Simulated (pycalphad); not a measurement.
An equivalent pycalphad script:

```python
from pycalphad import Database, equilibrium, calculate, variables as v
import numpy as np
db = Database('COST507.tdb')
comps = ['MG', 'CU', 'ZN', 'VA']
phases = ['BCC_B2', 'CUMG2', 'CUZN_GAMMA', 'FCC_A1', 'HCP_A3', 'HCP_ZN', 'LAVES_C14', 'LAVES_C15', 'LAVES_C36', 'LIQUID', 'MG2ZN11', 'MG2ZN3', 'MG7ZN3', 'MGZN', 'MGZN2']
eq = equilibrium(db, comps, phases, {v.X('CU'): 0.0159, v.X('ZN'): 0.0561, v.T: np.arange(1050, 349, -20), v.P: 101325, v.N: 1}, output=['HM', 'SM'])
```

Computed with pycalphad from the COST 507 light-alloy database (1999), at 1 atm. The database dates from 1999; later assessments differ in places, in temperatures and in the compounds included. Phase fractions are per mole of atoms. Kinetics are ignored, which matters at the lower temperatures.

Results at three of the temperatures:

```
T = 830.00 K, P = 101325 Pa, N = 1 mol of atoms
G = -38399 J/mol, H = 18395 J/mol, S = 68.43 J/(mol K)  (SER reference)
chemical potentials (J/mol): Mg -35613, Cu -80417, Zn -72580
phase             fraction      x(Mg)      x(Cu)      x(Zn)
LIQUID              0.6248     0.8890     0.0254     0.0856
HCP_A3              0.3752     0.9929   7.99e-05     0.0070
```

```
T = 590.00 K, P = 101325 Pa, N = 1 mol of atoms
G = -24168 J/mol, H = 6360 J/mol, S = 51.74 J/(mol K)  (SER reference)
chemical potentials (J/mol): Mg -22219, Cu -61291, Zn -45898
phase             fraction      x(Mg)      x(Cu)      x(Zn)
HCP_A3              0.9110     0.9860   5.29e-06     0.0140
LAVES_C36           0.0723     0.3346     0.1699     0.4956
LAVES_C15           0.0167     0.3343     0.2166     0.4491
```

```
T = 530.00 K, P = 101325 Pa, N = 1 mol of atoms
G = -21155 J/mol, H = 4629 J/mol, S = 48.65 J/(mol K)  (SER reference)
chemical potentials (J/mol): Mg -19240, Cu -57928, Zn -42420
phase             fraction      x(Mg)      x(Cu)      x(Zn)
HCP_A3              0.9052     0.9902   1.34e-06     0.0098
LAVES_C36           0.0948     0.3340     0.1676     0.4984
```

Changes of the phase set, refined by bisection:

| T (K) | phases above | phases below |
|---|---|---|
| 864.1 | LIQUID | HCP_A3 + LIQUID |
| 712.8 | HCP_A3 + LIQUID | HCP_A3 + LAVES_C15 + LIQUID |
| 683 ± 1 | HCP_A3 + LAVES_C15 + LIQUID | HCP_A3 + LAVES_C15 + LAVES_C36 |
| 544.3 | HCP_A3 + LAVES_C15 + LAVES_C36 | HCP_A3 + LAVES_C36 |

Database names, with the compositions (at.%) that they take in these runs: LAVES_C15: Zn 41-45 Mg 33 Cu 22-26; LAVES_C36: Zn 49-52 Mg 33 Cu 15-17. HCP_A3 is hcp.
